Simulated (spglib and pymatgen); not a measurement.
The cell below is in an arbitrary setting: basis, origin, orientation and order of atoms are not standard.

```cif
data_Mn2S4
_chemical_formula_sum 'Mn2 S4'
_space_group_name_H-M_alt 'P 1'
_space_group_IT_number 1
_cell_length_a 13.20026
_cell_length_b 7.59552
_cell_length_c 19.58513
_cell_angle_alpha 149.261
_cell_angle_beta 8.456
_cell_angle_gamma 144.349
loop_
_space_group_symop_operation_xyz
  'x, y, z'
loop_
_atom_site_label
_atom_site_type_symbol
_atom_site_fract_x
_atom_site_fract_y
_atom_site_fract_z
_atom_site_occupancy
Mn1 Mn 0.83985 0.92220 0.95794 1
Mn2 Mn 0.83985 0.42220 0.45794 1
S1 S 0.83985 0.42220 0.85801 1
S2 S 0.83985 0.92220 0.55787 1
S3 S 0.83985 0.42220 0.05787 1
S4 S 0.83985 0.92220 0.35801 1
```

### Question
Determine the space group and list the independent atoms.

### Answer
Trigonal, point group -3m, Pearson symbol hR3; the primitive cell holds 3 atoms. Sites, in one of the equivalent choices of origin:

Space group R-3m, hexagonal axes (No. 166); a = b = 3.3622 Å, c = 19.5851 Å, α = β = 90.00°, γ = 120.00°

```json
[
 {"atom": "Mn", "site": "3a", "symmetry": "-3m", "x": "0.0000", "y": "0.0000", "z": "0.0000"},
 {"atom": "S", "site": "6c", "symmetry": "3m", "x": "0.0000", "y": "0.0000", "z": "0.4001"}
]
```

Structure: Materials Project mp-1422029, relaxed with DFT. Analysis: spglib and pymatgen, 0.01 Å.
